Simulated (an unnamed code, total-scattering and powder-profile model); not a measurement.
# Cu₂Au: reading the sample from its peak shapes and positions

Space group I4/mcm (no. 140), a = 5.7210 Å, c = 5.4429 Å.

```csv
site,atom,x,y,z
4a,Au,0,0,3/4
8h,Cu,0.1503,0.3497,1/2
```

A made-up structure: cell and coordinates come from a PBEsol relaxation of a made-up starting structure.

Simulated profile: kinematic lines, pseudo-Voigt shape with a Gaussian part from the instrument and a Lorentzian part 0.9λ/(D cos θ) + 4ε tan θ from the sample; no absorption or asymmetry.

Set-up: Mo Kα1+Kα2 X-rays, λ = 0.709319 Å (Kα1); 2° to 35° in steps of 0.01°; instrument width H² = U tan²θ + V tan θ + W with U = 0.0298, V = -0.00419, W = 0.00924 deg²; strongest peak 3000 counts, Poisson noise, background 1 % of it at low angle.

Reference scan (large, strain-free, randomly oriented crystallites), peaks as picked:

```tsv
2θ (°)	height	FWHM (°)
10.069	94.5	0.123
14.249	39.8	0.138
14.980	2.5	0.144
17.622	40.4	0.152
18.076	100.0	0.158
20.197	26.2	0.113
20.726	63.4	0.106
20.848	31.9	0.037
22.610	62.9	0.104
22.749	31.6	0.044
25.246	20.3	0.102
25.384	9.9	0.069
27.236	15.0	0.106
27.392	7.5	0.072
27.728	8.9	0.099
27.904	4.5	0.068
28.717	2.2	0.103
30.217	8.7	0.101
30.406	4.6	0.089
31.925	6.6	0.094
32.179	13.9	0.122
32.545	22.1	0.107
32.737	12.1	0.084
33.547	5.5	0.109
```

Second sample, same set-up:

```csv
2θ (°),height,FWHM (°)
10.076,95.7,0.158
14.253,39.6,0.182
15.004,2.7,0.195
17.627,41.2,0.176
18.084,100.0,0.204
20.216,25.9,0.198
20.732,62.0,0.221
22.611,57.8,0.237
25.247,18.8,0.253
27.229,13.9,0.268
27.739,7.9,0.160
28.718,1.8,0.153
30.210,7.6,0.321
31.923,6.3,0.101
32.173,14.3,0.129
32.541,21.3,0.239
32.739,11.5,0.075
33.567,5.4,0.143
34.135,17.4,0.183
```

Picked widths are read at half the prominence, so those of peaks with close neighbours or at the end of the range are artefacts.

With this source every line has a Kα2 partner of half the height 0.693° tan θ higher; where the pair is resolved both are picked and the widths read narrow. Widths of the Kα1 components of isolated lines, as a doublet fit would give them without noise (reference, second sample): 110 0.095° and 0.133°, 200 0.096° and 0.136°, 002 0.096° and 0.137°, 211 0.097° and 0.139°, 112 0.097° and 0.140°, 220 0.097° and 0.142°, 202 0.097° and 0.142°, 310 0.098° and 0.144°, 222 0.099° and 0.147°, 204 0.103° and 0.159°, 332 0.104° and 0.160°.

**Question.** What is different about the second sample, and by how much?

The peaks are wider. Take the Kα1 widths H, against H₀ of the reference:

| hkl | 2θ (°) | H (°) | H₀ (°) | β cos θ (10⁻³) | 4 sin θ |
| --- | --- | --- | --- | --- | --- |
| 110 | 10.06 | 0.133 | 0.095 | 1.115 | 0.351 |
| 200 | 14.24 | 0.136 | 0.096 | 1.189 | 0.496 |
| 002 | 14.98 | 0.137 | 0.096 | 1.204 | 0.521 |
| 211 | 17.62 | 0.139 | 0.097 | 1.247 | 0.613 |
| 112 | 18.07 | 0.140 | 0.097 | 1.257 | 0.628 |
| 220 | 20.20 | 0.142 | 0.097 | 1.292 | 0.701 |
| 202 | 20.73 | 0.142 | 0.097 | 1.303 | 0.720 |
| 310 | 22.61 | 0.144 | 0.098 | 1.338 | 0.784 |
| 222 | 25.24 | 0.147 | 0.099 | 1.380 | 0.874 |
| 204 | 33.55 | 0.159 | 0.103 | 1.524 | 1.154 |
| 332 | 34.14 | 0.160 | 0.104 | 1.536 | 1.174 |

With β = H − H₀²/H in radians, a Williamson–Hall line β cos θ = 0.9λ/D + 4ε sin θ has intercept 0.936×10⁻³ and slope 0.510×10⁻³, so D ≈ 68 nm and ε ≈ 0.0005.

The simulation used crystallites of 70 nm and microstrain 0.0005.

The run (unnamed code, cell relaxation, PBEsol, spin-polarised, Cu2Au, 6 atoms, k-mesh 8×8×8, cutoff 420 eV) took 1.8 min on 4 threads of Arm Neoverse V2, shared host.

[Logs are printed without paths, hosts, clocks, repeated set-up lines and the standing remarks that a program may print on its own settings, such as how far it seeks lower states.]

[A formula made up here can match a known compound.]
